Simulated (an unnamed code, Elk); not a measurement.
# Bonding as seen by X-rays: CsGeF3, part 2 of 2

Structure refinements treat a crystal as free atoms side by side. For a made-up structure of CsGeF3 (cell and positions from a PBEsol relaxation) the runs below show what the calculated density changes in F(hkl).

Elk 11.2.3 (patched build); all-electron DFT.

So far: The structure; Ground state and structure factors; The highest occupied states alone.

The structure was built from a prototype and need not be the compound's stable phase.

### 4. Another try

Level of this step: DFT, PBE, all-electron APW+lo, Dirac cores, scalar-relativistic bands, static density, no spin (Elk).

In this try the input is made faulty on purpose, to show what that does.

The input is changed as shown.

elk.in

```
tasks
  0
  195

xctype
  20

spinpol
  .false.

rgkmax
  7.0

gmaxvr
  14.0

lmaxo
  7

lmaxapw
  8

swidth
  0.002

tshift
  .false.

ramdisk
  .false.

hmaxvr
  5.5

maxscl
  3

epspot
  1e-06

sppath
  './'

avec
  6.09439276785 -6.43324933547 0.40634156091
  6.09439276785 6.43324933547 0.40634156091
  0.21338025973 0.00000000000 8.89194728198

atoms
  3
  'Cs.in'
  1
  0.8782734713 0.8782734713 0.6173536055   0.000000 0.000000 0.000000
  'Ge.in'
  1
  0.3867020926 0.3867020926 0.1101524233   0.000000 0.000000 0.000000
  'F.in'
  3
  0.3763304686 0.9842412106 0.1247649482   0.000000 0.000000 0.000000
  0.9842412106 0.3763304686 0.1247649482   0.000000 0.000000 0.000000
  0.3756527568 0.3756527568 0.5112640748   0.000000 0.000000 0.000000

ngridk
  5 5 5
```

Started as:

```console
OMP_NUM_THREADS=4 elk
```

Numbers of over 12 decimals in the logs are rounded to 6 here.

Output:

```text
┌─────────────────────────┐
│ Elk code version 11.2.3 │
└─────────────────────────┘

All units are atomic (Hartree, Bohr, etc.)

┌─────────────────────────────────────────────────┐
│ Ground-state run starting from atomic densities │
└─────────────────────────────────────────────────┘

Lattice vectors :
   6.094392768      -6.433249335      0.4063415609
   6.094392768       6.433249335      0.4063415609
  0.2133802597       0.000000000       8.891947282

Reciprocal lattice vectors :
  0.5163151369     -0.4883368403     -0.1239002600E-01
[...]
atom 2                    :    8.434337215     ( -0.2694304606E-06)
   atom 3                    :    8.434397652     ( -0.2694306791E-06)
 total in muffin-tins        :    107.3000614
 total calculated charge     :    113.9942175
 total charge                :    114.0000000
 error                       :   0.5782467426E-02

┌──────────────────────────────┐
│ Self-consistent loop stopped │
└──────────────────────────────┘

Warning : core states of species 2 leak from the muffin-tin :   0.5264845180E-02

Warning : the occupied levels lie far from the species files' linearisation energy :   0.3727103690

Wrote STATE.OUT
[key lines of the parts left out:]
total energy                :     -10196.029650699
```

The run stopped without converging, so none of its numbers is a property of the system.

The fault put into the input: too few SCF loops.

### 5. Another functional

The difference from free atoms is small, so it is set against the change that LDA (Perdew-Wang) makes.

elk.in, as its differences from that of step 4:

```diff
@@ -5,3 +5,3 @@
 xctype
-  20
+  3
 
@@ -35,3 +35,3 @@
 maxscl
-  3
+  120
```

Started as:

```console
OMP_NUM_THREADS=4 elk
```

Output:

```text
┌─────────────────────────┐
│ Elk code version 11.2.3 │
└─────────────────────────┘

All units are atomic (Hartree, Bohr, etc.)

┌─────────────────────────────────────────────────┐
│ Ground-state run starting from atomic densities │
└─────────────────────────────────────────────────┘

Lattice vectors :
   6.094392768      -6.433249335      0.4063415609
   6.094392768       6.433249335      0.4063415609
  0.2133802597       0.000000000       8.891947282

Reciprocal lattice vectors :
  0.5163151369     -0.4883368403     -0.1239002600E-01
[...]
species : 1 (Cs)
[...]
species : 2 (Ge)
[...]
species : 3 (F)
[...]
atom 2                    :    8.180595607     ( -0.4439873369E-05)
   atom 3                    :    8.180785198     ( -0.4439873238E-05)
 total in muffin-tins        :    106.7917627
 total calculated charge     :    113.9941873
 total charge                :    114.0000000
 error                       :   0.5812663430E-02

┌──────────────────────────────┐
│ Self-consistent loop stopped │
└──────────────────────────────┘

Warning : core states of species 2 leak from the muffin-tin :   0.5307944057E-02

Wrote STATE.OUT
[key lines of the parts left out:]
total energy                :     -10178.605212049
```

Against the first run R = 0.04 %; the largest change is -0.081 at 201.

### 6. Basis size

A smaller basis shows how fast F responds to it; the change is likely larger than the basis error of the first run, but doesn't show convergence.

elk.in, as its differences from that of step 5:

```diff
@@ -5,3 +5,3 @@
 xctype
-  3
+  20
 
@@ -11,3 +11,3 @@
 rgkmax
-  7.0
+  5.5
```

Started as:

```console
OMP_NUM_THREADS=4 elk
```

Output:

```text
┌─────────────────────────┐
│ Elk code version 11.2.3 │
└─────────────────────────┘

All units are atomic (Hartree, Bohr, etc.)

┌─────────────────────────────────────────────────┐
│ Ground-state run starting from atomic densities │
└─────────────────────────────────────────────────┘

Lattice vectors :
   6.094392768      -6.433249335      0.4063415609
   6.094392768       6.433249335      0.4063415609
  0.2133802597       0.000000000       8.891947282

Reciprocal lattice vectors :
  0.5163151369     -0.4883368403     -0.1239002600E-01
[...]
species : 1 (Cs)
[...]
species : 2 (Ge)
[...]
species : 3 (F)
[...]
atom 2                    :    8.142800154     ( -0.2692479271E-06)
   atom 3                    :    8.142873940     ( -0.2692483236E-06)
 total in muffin-tins        :    106.6687354
 total calculated charge     :    113.9945163
 total charge                :    114.0000000
 error                       :   0.5483677518E-02

┌──────────────────────────────┐
│ Self-consistent loop stopped │
└──────────────────────────────┘

Warning : core states of species 2 leak from the muffin-tin :   0.5216162890E-02

Wrote STATE.OUT
[key lines of the parts left out:]
total energy                :     -10188.951961265
```

Against the first run R = 0.07 %; the largest change is -0.075 at 4 0 -1.

### 7. Settings against the effect

| run | R against the first run (%) | R against neutral atoms, low angle (%) |
| --- | --- | --- |
| PBE, rgkmax 7 | 0.00 | 0.35 |
| LDA (Perdew-Wang) | 0.04 | 0.32 |
| rgkmax 5.5 | 0.07 | 0.31 |

### 8. Summary of results

* R against neutral atoms, sin θ/λ < 0.3 Å⁻¹: 0.35 %
* R against neutral atoms, 0.3 to 0.54 Å⁻¹: 0.13 %

Independent neutral atoms miss the calculated amplitudes by R = 0.35 % below 0.3 Å⁻¹ and 0.13 % from there to 0.54 Å⁻¹; by shells, 0.18 % below 0.15 Å⁻¹ (4 forms), 0.38 % 0.15 to 0.3 (22 forms), 0.15 % 0.3 to 0.45 (62 forms), 0.11 % above 0.45 (61 forms). Bonding, aspherical density and the tables' own atoms all enter these figures, and the runs don't part them. The largest change of an amplitude is +0.61 electrons, at 201. R counts amplitudes alone; phases shift too. The window's part falls from 26.0 electrons at the origin to at most 2.71 between 0.45 and 0.54 Å⁻¹, where compact states inside the window still scatter. Below 0.3 Å⁻¹ the changes that finished (LDA (Perdew-Wang) and rgkmax 5.5) move F by R = 0.06 % at most, against the 0.35 % that separates it from free atoms. The k-mesh has no finished test. Part of the difference isn't bonding: the tables are fits to free atoms and ions calculated by other methods than this functional. Thermal motion, anomalous dispersion and extinction are left out.

[Logs are printed without paths, hosts, clocks, repeated set-up lines and the standing remarks that a program may print on its own settings, such as how far it seeks lower states.]

[Hosts, paths, dates, database ids (printed as entryN), source tags and the programs' standing remarks are cut or masked in the printed files.]
